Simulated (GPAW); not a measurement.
# Fe2 Mo1 Fe2 110: which magnetic order is lowest

Wanted: the moments of Fe2 Mo1 Fe2 110 and the energy of each order that was tried.

Calculated with GPAW 26.7.0; PBE; plane waves with GPAW's PAW setups, scalar-relativistic.

## (1) Set-up

The cell holds 5 atoms: 4 Fe and 1 Mo. Cell: a = 2.725 Å, b = 2.725 Å, c = 19.280 Å, α = 90.0°, β = 90.0°, γ = 109.5°. ideal sites on the substrate's mesh, layer spacings from atomic volumes, unrelaxed, 12 A of vacuum. Vacuum lies along c.

## (2) Run 1 (ferro ++++)

The parallel start comes first: it fits the smallest cell, keeps the most symmetry and shows whether parallel moments form.

File order1.py:

```python
import json
import numpy as np
from ase import Atoms
from ase.parallel import paropen, parprint
from gpaw import GPAW

atoms = Atoms(['Fe', 'Fe', 'Mo', 'Fe', 'Fe'],
    cell=[[1.5735, -2.225265, 0.0],
         [1.5735, 2.225265, 0.0],
         [0.0, 0.0, 19.279832]],
    scaled_positions=[[0.0, 0.0, 0.311206],
         [0.5, 0.5, 0.398604],
         [0.0, 0.0, 0.5],
         [0.5, 0.5, 0.601396],
         [0.0, 0.0, 0.688794]],
    pbc=True,
    magmoms=[2.6, 2.6, 0.0, 2.6, 2.6])
atoms.calc = GPAW(mode={'name': 'pw', 'ecut': 450},
    xc='PBE',
    kpts={'size': (20, 20, 1), 'gamma': True},
    occupations={'name': 'fermi-dirac', 'width': 0.05},
    convergence={'density': 1e-05, 'energy': 1e-05},
    maxiter=200,
    mixer={'name': 'pulay', 'beta': 0.03, 'nmaxold': 8, 'weight': 100},
    symmetry={'tolerance': 1e-4},
    txt='order1.txt')
e = atoms.get_potential_energy(force_consistent=True)
res = {'free_energy': e, 'energy_sigma0': atoms.get_potential_energy(), 'fermi_energy': atoms.calc.get_fermi_level()}
res['moments'] = atoms.get_magnetic_moments().tolist()
res['total'] = atoms.get_magnetic_moment()
parprint('site moments (muB):', np.round(res['moments'], 3))
parprint(f"total moment: {res['total']:.3f} muB")
parprint(f'free energy: {e:.6f} eV')
atoms.calc.write('order1.gpw')
with paropen('results.json', 'w') as f:
    json.dump(res, f)
```

Launch:

```console
OMP_NUM_THREADS=1 mpirun -n 4 gpaw python order1.py > order1.log
```

Numbers of over 12 decimals in the logs are rounded to 6 here.

The log of the run:

```text
site moments (muB): [ 2.801  2.182 -0.223  2.182  2.801]
total moment: 9.916 muB
free energy: -44.527780 eV

--- order1.txt ---
Input parameters:
  mode=PW(ecut=450),
  convergence={'density': 1e-05, 'energy': 1e-05},
  kpts=MonkhorstPack(size=(20, 20, 1), gamma=True),
  maxiter=200,
  mixer=Pulay(name='pulay', nmaxold=8, beta=0.03, weight=100, sigma=0.015, g_ss=None),
  occupations=Occupations(name='fermi-dirac', width=0.05),
  symmetry=Symmetry(tolerance=0.0001),
  xc=XC(name='PBE')

Diagonalizing LCAO Hamiltonian
Converting LCAO to pw mode

       Fe

           Fe

       Mo

           Fe

       Fe

Atoms  # Å, Bohr magnetons
|   | symbol |        x |        y |         z |    initial magnetic moments |
|---|--------|----------|----------|-----------|-----------------------------|
| 0 |     Fe | 0.000000 | 0.000000 |  5.999999 | ( 0.0000,  0.0000,  2.6000) |
| 1 |     Fe | 1.573500 | 0.000000 |  7.685018 | ( 0.0000,  0.0000,  2.6000) |
| 2 |     Mo | 0.000000 | 0.000000 |  9.639916 | ( 0.0000,  0.0000,  0.0000) |
| 3 |     Fe | 1.573500 | 0.000000 | 11.594814 | ( 0.0000,  0.0000,  2.6000) |
| 4 |     Fe | 0.000000 | 0.000000 | 13.279833 | ( 0.0000,  0.0000,  2.6000) |

Unit cell  # Å
| periodic |        x |         y |         z |   lengths |     angles |
|----------|----------|-----------|-----------|-----------|------------|
|      yes | 1.573500 | -2.225265 |  0.000000 |  2.725382 |  90.000000 |
|      yes | 1.573500 |  2.225265 |  0.000000 |  2.725382 |  90.000000 |
|      yes | 0.000000 |  0.000000 | 19.279832 | 19.279832 | 109.471220 |

Number of symmetries: 8

BZ-sampling:
  Number of BZ points: 400
  Number of IBZ points: 111

  Monkhorst-Pack size: [20, 20, 1]
  Monkhorst-Pack shift: [0.025, 0.025, 0.0]

K-points  # in reciprocal-cell coordinates
|     |                                coordinates |     weight |
|-----|--------------------------------------------|------------|
|   0 | ( -0.00000000,  -0.00000000,   0.00000000) | 0.00250000 |
|   1 | (  0.05000000,  -0.05000000,   0.00000000) | 0.00500000 |
|   2 | (  0.05000000,  -0.00000000,   0.00000000) | 0.01000000 |
|   3 | (  0.05000000,   0.05000000,   0.00000000) | 0.00500000 |
|   4 | (  0.10000000,  -0.10000000,   0.00000000) | 0.00500000 |
|   5 | (  0.10000000,  -0.05000000,   0.00000000) | 0.01000000 |
|   6 | (  0.10000000,  -0.00000000,   0.00000000) | 0.01000000 |
|   7 | (  0.10000000,   0.05000000,   0.00000000) | 0.01000000 |
|   8 | (  0.10000000,   0.10000000,   0.00000000) | 0.00500000 |
|   9 | (  0.15000000,  -0.15000000,   0.00000000) | 0.00500000 |
| ... |                                            |            |
| 110 | (  0.50000000,   0.50000000,   0.00000000) | 0.00250000 |

Plane wave coefficients: 2960
Cutoff: 450.000000 eV

Spin-components: 2 (collinear spins)
Bands:           38
Projectors:      30
Spin-degeneracy: 1
Datatype:        complex128

Parallelization:
  kpt:    4
  domain: 1
  band:   1

Density:
  Valence electrons: 46.0
  Components: 2
  Grid points: [14 14 96]
  Charge: 0.0  # |e|

Potential:
  Grid points: [14 14 96]

species:
  Fe:
    name:    Iron
    Z:       26.0
    valence: 8
    core:    18
    charge:  0.0  # [|e|]
    compensation charges:
      type: gauss
      rc: 0.33  # [Å]
      lmax: 2
    cutoffs:
      filter: 2.06  # [Å]
      core: 2.67  # [Å]
    projectors
    | kind |    occ | energy [eV] | rcut [Å] |
    |------|--------|-------------|----------|
    |   4s |  2.000 |      -5.291 |    1.164 |
    |   4p |  0.000 |      -1.326 |    1.058 |
    |   3d |  6.000 |      -7.505 |    1.058 |
    |    s |        |      21.920 |    1.164 |
    |    p |        |      25.885 |    1.058 |
    |    d |        |      19.706 |    1.058 |

    Using partial waves for Fe as LCAO basis

  Mo:
    name:    Molybdenum
    Z:       42.0
    valence: 14
    core:    28
    charge:  0.0  # [|e|]
    compensation charges:
      type: gauss
      rc: 0.38  # [Å]
      lmax: 2
    cutoffs:
      filter: 2.16  # [Å]
      core: 1.42  # [Å]
    projectors
    | kind |    occ | energy [eV] | rcut [Å] |
    |------|--------|-------------|----------|
    |   4s |  2.000 |     -64.307 |    1.238 |
    |   5s |  1.000 |      -4.084 |    1.238 |
    |   4p |  6.000 |     -38.491 |    1.296 |
    |   5p |  0.000 |      -1.044 |    1.296 |
    |   4d |  5.000 |      -3.754 |    1.296 |
    |    d |        |      23.458 |    1.296 |

    Using partial waves for Mo as LCAO basis

Reference energy: -248611.891031  # eV

eigensolver:
  PPCG
  Converge bands: occupied
  niter=2

density mixing:
  Pulay-Mixer
  Linear mixing parameters: 0.03
  Old densities: 8
  Fourier metric: weight=100, sigma=0.015

occupation numbers:
  Fermi-Dirac:
    width: 0.0500  # eV

poisson solver:
  ecut: 3600.000000  # eV

xc functional:
  name: PBE with 2 nearest neighbor stencil

convergence criteria:
- Maximum integral of absolute [dens]ity change: 1e-05 electrons / valence electron
- Maximum [total energy] change in last 3 cyles: 1e-05 eV / valence electron
- Maximum integral of absolute [eigenst]ate change: 4e-08 eV^2 / valence electron
maximum number of iterations: 200

SCF iterations
|iter     |      energy | eigst |  dens |  magmom |
|---------|-------------|-------|-------|---------|
|iter:   1|       0s |  -48.148131 | +0.38 |       | +10.4194|
|iter:   2|       8s |  -46.579507 | -1.29 | -0.73 | +10.3858|
|iter:   3|      15s |  -45.161675 | -1.38 | -0.83 | +10.3222|
|iter:   4|      23s |  -44.468223 | -1.29 | -0.97 | +10.2236|
|iter:   5|      30s |  -44.307752 | -1.72 | -1.13 | +10.1707|
|iter:   6|      37s |  -44.313827 | -2.87 | -1.23 | +10.1823|
|iter:   7|      45s |  -44.402558 | -1.68 | -1.21 | +10.0340|
|iter:   8|      52s |  -44.367901 | -2.93 | -1.36 | +10.0325|
|iter:   9|      59s |  -44.414210 | -3.14 | -1.41 |  +9.9978|
|iter:  10|      67s |  -44.464901 | -2.48 | -1.47 |  +9.9272|
[... 20 iterations left out ...]
|iter:  31|     205s |  -44.509642c| -8.11c| -4.21 |  +9.9149|
|iter:  32|     209s |  -44.509643c| -7.81c| -4.24 |  +9.9151|
|iter:  33|     212s |  -44.509645c| -7.55c| -4.33 |  +9.9157|
|iter:  34|     215s |  -44.509646c| -7.76c| -4.55 |  +9.9162|
|iter:  35|     219s |  -44.509646c| -8.34c| -4.75 |  +9.9163|
|iter:  36|     222s |  -44.509646c| -8.31c| -4.77 |  +9.9163|
|iter:  37|     226s |  -44.509646c| -8.73c| -4.86 |  +9.9164|
|iter:  38|     229s |  -44.509646c| -8.80c| -4.86 |  +9.9165|
|iter:  39|     232s |  -44.509646c| -9.39c| -4.97 |  +9.9165|
|iter:  40|     236s |  -44.509647c| -9.12c| -5.01c|  +9.9165|

Converged in 40 steps
Energy contributions relative to reference atoms: (reference = -248611.891031)

Energy contributions:
  Kinetic:          22.598802
  Coulomb:         -22.199173
  Zero:              0.262847
  External:          0.000000
  Xc:              -45.153990
  Entropy:          -0.036267
  Spinorbit:         0.000000
  ----------------------------
  Free energy:     -44.527780
  Extrapolated:    -44.509647

dipole moment: (-27.059749, 0.000000, -0.000378)  # |e|*Ang

Total magnetic moment: (0.000000, 0.000000, 9.916488)

Local magnetic moments
|        x |        y |         z |
|----------|----------|-----------|
| 0.000000 | 0.000000 |  2.800570 |  # Fe   0
| 0.000000 | 0.000000 |  2.182378 |  # Fe   1
| 0.000000 | 0.000000 | -0.223418 |  # Mo   2
| 0.000000 | 0.000000 |  2.182378 |  # Fe   3
| 0.000000 | 0.000000 |  2.800570 |  # Fe   4

Fermi level: 2.890
Eigenvalues  # (at kpt = [-0.000, -0.000, 0.000])
| band index |      eig [eV] | occ [0-1] |      eig [eV] | occ [0-1] |
|------------|---------------|-----------|---------------|-----------|
|          0 |       -58.114 |     1.000 |       -58.253 |     1.000 |
|        ... |               |           |               |           |
|         16 |         0.565 |     1.000 |         2.735 |     0.957 |
|         17 |         0.860 |     1.000 |         2.766 |     0.923 |
|         18 |         1.021 |     1.000 |         3.018 |     0.072 |
|         19 |         1.047 |     1.000 |         3.190 |     0.002 |
|         20 |         1.048 |     1.000 |         3.592 |     0.000 |
|         21 |         1.281 |     1.000 |         3.751 |     0.000 |
|         22 |         1.341 |     1.000 |         3.807 |     0.000 |
|         23 |         1.382 |     1.000 |         3.876 |     0.000 |
|         24 |         1.420 |     1.000 |         3.879 |     0.000 |
|         25 |         1.460 |     1.000 |         4.128 |     0.000 |
|         26 |         1.834 |     1.000 |         4.232 |     0.000 |
|         27 |         1.846 |     1.000 |         4.247 |     0.000 |
|         28 |         2.197 |     1.000 |         4.282 |     0.000 |
|         29 |         2.426 |     1.000 |         4.312 |     0.000 |
|         30 |         3.801 |     0.000 |         4.665 |     0.000 |
|         31 |         4.524 |     0.000 |         4.806 |     0.000 |
|        ... |               |           |               |           |
|         37 |         9.465 |     0.000 |         9.735 |     0.000 |

No gap
No difference between direct/indirect transitions
```

The job ended after 4.1 min (4 MPI ranks of Arm Neoverse V2, shared host; peak memory 1.2 GiB).

Spin moment in the augmentation sphere by atom:

```csv
atom,spin moment in the augmentation sphere (μB)
Fe1,2.80
Fe2,2.18
Mo3,-0.22
Fe4,2.18
Fe5,2.80
```

Read from the output:

| Item | Value |
| --- | --- |
| magnetization | 9.916 μB |
| final state | ferromagnetic |

After 40 cycles the largest moment stands at 2.80 μB.

## (3) Start 2: antiferro ++--

An opposed order shows whether the pairs that it reverses prefer unlike signs.

order2.py is the script of step 2 with these lines changed:

```diff
@@ -16,3 +16,3 @@
     pbc=True,
-    magmoms=[2.6, 2.6, 0.0, 2.6, 2.6])
+    magmoms=[2.6, 2.6, 0.0, -2.6, -2.6])
 atoms.calc = GPAW(mode={'name': 'pw', 'ecut': 450},
@@ -25,3 +25,3 @@
     symmetry={'tolerance': 1e-4},
-    txt='order1.txt')
+    txt='order2.txt')
 e = atoms.get_potential_energy(force_consistent=True)
@@ -33,3 +33,3 @@
 parprint(f'free energy: {e:.6f} eV')
-atoms.calc.write('order1.gpw')
+atoms.calc.write('order2.gpw')
 with paropen('results.json', 'w') as f:
```

Launch:

```console
OMP_NUM_THREADS=1 mpirun -n 4 gpaw python order2.py > order2.log
```

The log of the run:

```text
site moments (muB): [ 2.776  2.136  0.    -2.136 -2.776]
total moment: -0.000 muB
free energy: -44.477594 eV

--- order2.txt ---
Input parameters:
  mode=PW(ecut=450),
  convergence={'density': 1e-05, 'energy': 1e-05},
  kpts=MonkhorstPack(size=(20, 20, 1), gamma=True),
  maxiter=200,
  mixer=Pulay(name='pulay', nmaxold=8, beta=0.03, weight=100, sigma=0.015, g_ss=None),
  occupations=Occupations(name='fermi-dirac', width=0.05),
  symmetry=Symmetry(tolerance=0.0001),
  xc=XC(name='PBE')

Diagonalizing LCAO Hamiltonian
Converting LCAO to pw mode

       Fe

           Fe

       Mo

           Fe

       Fe

Atoms  # Å, Bohr magnetons
|   | symbol |        x |        y |         z |    initial magnetic moments |
|---|--------|----------|----------|-----------|-----------------------------|
| 0 |     Fe | 0.000000 | 0.000000 |  5.999999 | ( 0.0000,  0.0000,  2.6000) |
| 1 |     Fe | 1.573500 | 0.000000 |  7.685018 | ( 0.0000,  0.0000,  2.6000) |
| 2 |     Mo | 0.000000 | 0.000000 |  9.639916 | ( 0.0000,  0.0000,  0.0000) |
| 3 |     Fe | 1.573500 | 0.000000 | 11.594814 | ( 0.0000,  0.0000, -2.6000) |
| 4 |     Fe | 0.000000 | 0.000000 | 13.279833 | ( 0.0000,  0.0000, -2.6000) |

Unit cell  # Å
| periodic |        x |         y |         z |   lengths |     angles |
|----------|----------|-----------|-----------|-----------|------------|
|      yes | 1.573500 | -2.225265 |  0.000000 |  2.725382 |  90.000000 |
|      yes | 1.573500 |  2.225265 |  0.000000 |  2.725382 |  90.000000 |
|      yes | 0.000000 |  0.000000 | 19.279832 | 19.279832 | 109.471220 |

Number of symmetries: 4

BZ-sampling:
  Number of BZ points: 400
  Number of IBZ points: 111

  Monkhorst-Pack size: [20, 20, 1]
  Monkhorst-Pack shift: [0.025, 0.025, 0.0]

Plane wave coefficients: 2960
Cutoff: 450.000000 eV

Spin-components: 2 (collinear spins)
Bands:           32
Projectors:      30
Spin-degeneracy: 1
Datatype:        complex128

Parallelization:
  kpt:    4
  domain: 1
  band:   1

Density:
  Valence electrons: 46.0
  Components: 2
  Grid points: [14 14 96]
  Charge: 0.0  # |e|

Potential:
  Grid points: [14 14 96]

[... setups left out ...]
Reference energy: -248611.891031  # eV

eigensolver:
  PPCG
  Converge bands: occupied
  niter=2

density mixing:
  Pulay-Mixer
  Linear mixing parameters: 0.03
  Old densities: 8
  Fourier metric: weight=100, sigma=0.015

occupation numbers:
  Fermi-Dirac:
    width: 0.0500  # eV

poisson solver:
  ecut: 3600.000000  # eV

xc functional:
  name: PBE with 2 nearest neighbor stencil

convergence criteria:
- Maximum integral of absolute [dens]ity change: 1e-05 electrons / valence electron
- Maximum [total energy] change in last 3 cyles: 1e-05 eV / valence electron
- Maximum integral of absolute [eigenst]ate change: 4e-08 eV^2 / valence electron
maximum number of iterations: 200

SCF iterations
|iter     |      energy | eigst |  dens |  magmom |
|---------|-------------|-------|-------|---------|
|iter:   1|       0s |  -48.183729 | +0.40 |       |  -0.0000|
|iter:   2|       7s |  -46.551474 | -1.06 | -0.73 |  +0.0000|
|iter:   3|      13s |  -45.106857 | -0.91 | -0.83 |  -0.0000|
|iter:   4|      19s |  -44.785181 | -1.82 | -0.97 |  +0.0000|
|iter:   5|      25s |  -44.291030 | -0.85 | -1.03 |  -0.0000|
|iter:   6|      32s |  -44.294166 | -2.37 | -1.23 |  -0.0000|
|iter:   7|      38s |  -44.300763 | -3.21 | -1.24 |  +0.0000|
|iter:   8|      44s |  -44.320586 | -1.70 | -1.23 |  +0.0000|
|iter:   9|      50s |  -44.293484 | -2.25 | -1.39 |  -0.0000|
|iter:  10|      57s |  -44.325036 | -2.92 | -1.44 |  +0.0000|
[... 32 iterations left out ...]
|iter:  43|     249s |  -44.456487c| -8.70c| -4.42 |  -0.0000|
|iter:  44|     252s |  -44.456487c| -8.17c| -4.43 |  -0.0000|
|iter:  45|     254s |  -44.456487c| -7.53c| -4.55 |  -0.0000|
|iter:  46|     257s |  -44.456487c| -7.58c| -4.78 |  -0.0000|
|iter:  47|     260s |  -44.456487c| -8.42c| -4.73 |  -0.0000|
|iter:  48|     263s |  -44.456487c| -8.57c| -4.85 |  -0.0000|
|iter:  49|     266s |  -44.456487c| -8.82c| -4.91 |  -0.0000|
|iter:  50|     268s |  -44.456487c| -8.78c| -4.90 |  -0.0000|
|iter:  51|     271s |  -44.456487c| -8.79c| -4.96 |  -0.0000|
|iter:  52|     274s |  -44.456487c| -9.07c| -5.09c|  -0.0000|

Converged in 52 steps
Energy contributions relative to reference atoms: (reference = -248611.891031)

Energy contributions:
  Kinetic:          21.327914
  Coulomb:         -21.156207
  Zero:              0.264944
  External:          0.000000
  Xc:              -44.872031
  Entropy:          -0.042214
  Spinorbit:         0.000000
  ----------------------------
  Free energy:     -44.477594
  Extrapolated:    -44.456487

dipole moment: (-27.063145, 0.000000, -0.000378)  # |e|*Ang

Total magnetic moment: (0.000000, 0.000000, -0.000000)

Local magnetic moments
|        x |        y |         z |
|----------|----------|-----------|
| 0.000000 | 0.000000 |  2.775668 |  # Fe   0
| 0.000000 | 0.000000 |  2.135792 |  # Fe   1
| 0.000000 | 0.000000 |  0.000000 |  # Mo   2
| 0.000000 | 0.000000 | -2.135793 |  # Fe   3
| 0.000000 | 0.000000 | -2.775667 |  # Fe   4

Fermi level: 2.883
Eigenvalues  # (at kpt = [-0.000, -0.000, 0.000])
| band index |      eig [eV] | occ [0-1] |      eig [eV] | occ [0-1] |
|------------|---------------|-----------|---------------|-----------|
|          0 |       -58.210 |     1.000 |       -58.210 |     1.000 |
|        ... |               |           |               |           |
|         16 |         1.359 |     1.000 |         1.359 |     1.000 |
|         17 |         1.497 |     1.000 |         1.497 |     1.000 |
|         18 |         1.540 |     1.000 |         1.540 |     1.000 |
|         19 |         1.737 |     1.000 |         1.737 |     1.000 |
|         20 |         1.818 |     1.000 |         1.818 |     1.000 |
|         21 |         2.256 |     1.000 |         2.256 |     1.000 |
|         22 |         2.533 |     0.999 |         2.533 |     0.999 |
|         23 |         2.702 |     0.974 |         2.702 |     0.974 |
|         24 |         3.071 |     0.023 |         3.071 |     0.023 |
|         25 |         3.758 |     0.000 |         3.758 |     0.000 |
|         26 |         3.854 |     0.000 |         3.854 |     0.000 |
|         27 |         4.012 |     0.000 |         4.012 |     0.000 |
|         28 |         4.059 |     0.000 |         4.059 |     0.000 |
|         29 |         4.138 |     0.000 |         4.138 |     0.000 |
|         30 |         4.213 |     0.000 |         4.213 |     0.000 |
|         31 |         4.737 |     0.000 |         4.737 |     0.000 |

No gap
No difference between direct/indirect transitions
```

The job ended after 4.8 min (4 MPI ranks; peak memory 1.2 GiB; 19 min of CPU time).

Spin moment in the augmentation sphere by atom:

```csv
atom,spin moment in the augmentation sphere (μB)
Fe1,2.78
Fe2,2.14
Mo3,0.00
Fe4,-2.14
Fe5,-2.78
```

Read from the output:

| Quantity | Value |
| --- | --- |
| magnetization | 0 μB |
| final state | antiferromagnetic |

It lies 12.5 meV a seeded atom over the first start, and its largest moment is 2.78 μB against 2.80 μB.

## (4) Energies of the orders

These are free energies at a smearing of 0.05 eV, so its entropy term is in the differences. They are divided by the number of seeded atoms, so that cells of unlike size compare.

Orders:

```csv
start,final state,typed order kept,energy over the lowest (meV a seeded atom),largest site moment (μB),net moment (μB a primitive cell),mesh matched,CPU time (s)
ferro ++++,ferromagnetic,yes,0,2.801,9.916,yes,992.3
antiferro ++--,antiferromagnetic,yes,12.55,2.776,0,yes,1145
```

## (5) Results

| Quantity | Value |
| --- | --- |
| lowest state found | ferromagnetic (typed ferro ++++) |
| largest site moment | 2.80 μB |
| next state | antiferromagnetic, 12.5 meV a seeded atom higher |

**Reading.** The lowest state found is ferromagnetic, reached from the start ferro ++++, with moments up to 2.80 μB. The next state costs 13 meV a seeded atom. Only 2 starts are shown; other collinear patterns, canted and longer-period orders are not.

[Logs and program files are shortened in this print: banners, set-up blocks, solver, clock and traceback lines can be left out without a mark of their own.]

[Logs are printed without paths, hosts, clocks, repeated set-up lines and the standing remarks that a program may print on its own settings, such as how far it seeks lower states.]

[Hosts, paths, dates, database ids (printed as entryN), source tags and the programs' standing remarks are cut or masked in the printed files.]

[Where a cell is said to come from a database of computed structures, the database is the Materials Project.]
